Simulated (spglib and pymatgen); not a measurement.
KBeF3: a form to analyse

Space group P2₁2₁2₁ (No. 19); a = 4.454 Å, b = 5.416 Å, c = 11.987 Å, α = β = γ = 90.00°

```json
[
 {"atom": "K", "site": "4a", "symmetry": "1", "x": "0.2785", "y": "0.3170", "z": "0.3596"},
 {"atom": "Be", "site": "4a", "symmetry": "1", "x": "0.1573", "y": "0.2998", "z": "0.0705"},
 {"atom": "F", "site": "4a", "symmetry": "1", "x": "0.2300", "y": "0.1188", "z": "0.1630"},
 {"atom": "F", "site": "4a", "symmetry": "1", "x": "0.2319", "y": "0.5694", "z": "0.0910"},
 {"atom": "F", "site": "4a", "symmetry": "1", "x": "0.8058", "y": "0.2854", "z": "0.0444"}
]
```

**Question.** Which lines does a powder of this crystal give with Cu Kα radiation (λ = 1.54184 Å)?

**Answer.** Simulated powder pattern, Cu Kα, λ = 1.54184 Å (kinematic, ideal powder, no thermal factors, no anomalous dispersion; the 30 strongest lines at most, above 1 %, up to 2θ = 90°):

| 2θ (°) | d (Å) | I/Imax (%) | hkl |
|---|---|---|---|
| 14.78 | 5.994 | 18 | (002) |
| 22.12 | 4.018 | 6.0 | (012) |
| 25.90 | 3.440 | 16 | (110) |
| 26.97 | 3.307 | 100 | (111) |
| 27.74 | 3.215 | 52 | (013) |
| 29.81 | 2.997 | 53 | (004) |
| 29.95 | 2.983 | 17 | (112) |
| 33.08 | 2.708 | 17 | (020) |
| 34.20 | 2.622 | 34 | (014) |
| 39.67 | 2.272 | 66 | (121) |
| 39.90 | 2.260 | 13 | (114) |
| 40.51 | 2.227 | 62 | (200) |
| 41.18 | 2.192 | 7.8 | (015) |
| 41.85 | 2.159 | 51 | (122) |
| 45.29 | 2.002 | 36 | (123) |
| 46.15 | 1.967 | 72 | (115) |
| 46.70 | 1.945 | 5.5 | (203) |
| 49.81 | 1.831 | 12 | (213) |
| 51.10 | 1.787 | 18 | (204) |
| 52.97 | 1.729 | 11 | (032) |
| 53.00 | 1.728 | 5.6 | (116) |
| 54.03 | 1.697 | 12 | (214) |
| 56.35 | 1.633 | 6.2 | (017) |
| 63.70 | 1.461 | 6.4 | (134) |
| 67.23 | 1.393 | 5.8 | (312) |
| 68.74 | 1.365 | 8.7 | (232) |
| 69.92 | 1.345 | 5.4 | (041) |
| 73.12 | 1.294 | 6.2 | (321) |
| 74.60 | 1.272 | 5.8 | (322) |
| 77.68 | 1.229 | 8.7 | (315) |

Coordinates from mp-1211678 of the Materials Project (computed, not measured). Worked out with spglib and pymatgen to 0.01 Å.
